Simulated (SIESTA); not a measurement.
Worked example: relaxation of the atoms of Mg₃Sb₂ (P1, 5 atoms in the cell) in SIESTA.

Level of theory: GGA PBEsol, numerical atomic orbitals TZP, PseudoDojo PBEsol standard norm-conserving potentials (rewritten from UPF to PSML) in SIESTA.

The change in words: atoms moved at random; MD.TypeOfRun: default → CG; MD.Steps: default → 40; MD.MaxForceTol: default → 0.03 eV/Ang. Reference geometry:
```yaml
crystal:
  lattice:
    - [4.57252, 0.00000, 0.00000]
    - [-2.28626, 3.95992, 0.00000]
    - [0.00000, 0.00000, 7.24475]
  atoms:
    - { symbol: Mg, position: [0.99137, 0.98742, 0.00840] }
    - { symbol: Mg, position: [0.33488, 0.66944, 0.35212] }
    - { symbol: Mg, position: [0.65694, 0.33686, 0.61374] }
    - { symbol: Sb, position: [0.33920, 0.68103, 0.79087] }
    - { symbol: Sb, position: [0.67761, 0.32525, 0.23488] }
```

Reference input (self-consistent single point, DFT, GGA PBEsol, numerical atomic orbitals TZP, PseudoDojo PBEsol standard norm-conserving potentials (rewritten from UPF to PSML)): XC.functional = GGA; XC.authors = PBEsol; potentials = PseudoDojo PBEsol standard; PAO.BasisSize = TZP; PAO.EnergyShift = 0.01 Ry; MeshCutoff = 350 Ry; kgrid.MonkhorstPack = 4 4 3; OccupationFunction = MP; OccupationMPOrder = 0; ElectronicTemperature = 580.23 K; MaxSCFIterations = 150; SCF.Mixer.Method = Pulay. This run's input differs from it in these lines:

```diff
@@ -18,7 +18,7 @@
 %block AtomicCoordinatesAndAtomicSpecies
-    -0.010685979   -0.049815768    0.060848655  1
-     0.000743035    2.650923546    2.551035859  1
-     2.233717173    1.333922138    4.446371131  1
-    -0.005999146    2.696830875    5.729633698  2
-     2.354749491    1.287975209    1.701610656  2
+     0.066363269    0.012762816    0.026892512  1
+    -0.025041406    2.674524657    2.578978860  1
+     2.203581980    1.266441175    4.504097299  1
+     0.033505140    2.713403132    5.678920448  2
+     2.294117876    1.252700260    1.700603636  2
 %endblock AtomicCoordinatesAndAtomicSpecies
@@ -45,2 +45,5 @@
 Diag.ParallelOverK           true
+MD.TypeOfRun                 CG
+MD.Steps                     40
+MD.MaxForceTol               0.03 eV/Ang
 WriteForces                  true
```

The program printed (abridged):

```
        iscf     Eharris(eV)        E_KS(eV)     FreeEng(eV)     dDmax    Ef(eV) dHmax(eV)
   scf:    1    -9772.923537    -9777.045785    -9777.045785  1.758316 -3.120544  5.273162
   scf:    2    -9777.311594    -9777.182966    -9777.182966  0.014587 -3.251814  4.750148
   scf:    3    -9777.598369    -9777.447330    -9777.447362  0.068910 -3.171245  2.082785
   scf:    4    -9777.510473    -9777.493570    -9777.494954  0.031000 -3.217399  0.474081
   scf:    5    -9777.495577    -9777.496183    -9777.497656  0.008232 -3.223321  0.349253
   [... 3 lines left out ...]
   scf:    9    -9777.500410    -9777.500390    -9777.501360  0.000386 -3.247331  0.002055
   scf:   10    -9777.500404    -9777.500397    -9777.501360  0.000091 -3.247597  0.001410
   scf:   11    -9777.500392    -9777.500395    -9777.501360  0.000065 -3.247673  0.000228
   scf:   12    -9777.500393    -9777.500394    -9777.501360  0.000008 -3.247671  0.000094
SCF Convergence by DM+H criterion
max |DM_out - DM_in|         :     0.0000080872
max |H_out - H_in|      (eV) :     0.0000942267
SCF cycle converged after 12 iterations

Using DM_out to compute the final energy and forces

siesta: E_KS(eV) =            -9777.5004

siesta: E_KS - E_eggbox =     -9777.5004

siesta: Atomic forces (eV/Ang):
     1   -0.128732   -0.012038   -0.261730
     2    0.148615   -0.594944    0.465523
     3    0.325238    0.437693    0.622822
     4   -0.196289   -0.428833   -0.030622
     5   -0.107502    0.573332   -0.807670
   Tot    0.041331   -0.024790   -0.011676
   Max    0.807670
   Res    0.414665    sqrt( Sum f_i^2 / 3N )
   Max    0.807670    constrained

Stress tensor Voigt[x,y,z,yz,xz,xy] (kbar):        4.73      -22.80        3.35       11.51        2.57        3.28
   [... lines left out ...]
outcell: Cell volume (Ang**3)        :    131.1793
        iscf     Eharris(eV)        E_KS(eV)     FreeEng(eV)     dDmax    Ef(eV) dHmax(eV)
siesta: FreeEng =     -9777.674394
   [... lines left out ...]
siesta:    -0.002742    0.000195   -0.000036
siesta:     0.000195   -0.002400    0.000121
siesta:    -0.000036    0.000122    0.007850

siesta: Cell volume =        131.179270 Ang**3

siesta: Pressure (static):
siesta:                Solid            Molecule  Units
siesta:          -0.00000983         -0.00001213  Ry/Bohr**3
siesta:          -0.00090264         -0.00111411  eV/Ang**3
siesta:          -1.44619204         -1.78500308  kBar
```

The run converged. 

Summary of the result:
Free energy E − TS: -9777.6744 eV
Top of the valence band (on the code's own zero): -3.25 eV
Gap on the k-point mesh: 0.07 eV
Pressure: -0.14 GPa
Largest force (vector length): 0.018 eV/Å
Relaxation steps: 10

The starting cell comes from a database of computed structures (which also holds hypothetical and non-ambient phases and stackings), without a prior relaxation at this level. Its atoms were displaced at random from the sites of space group no. 164. For this run, on top of that: atoms moved at random. Spin-orbit coupling is off. Values carry the incompleteness of an atom-centred basis.

Cost on one core of a shared machine: roughly 4 min.
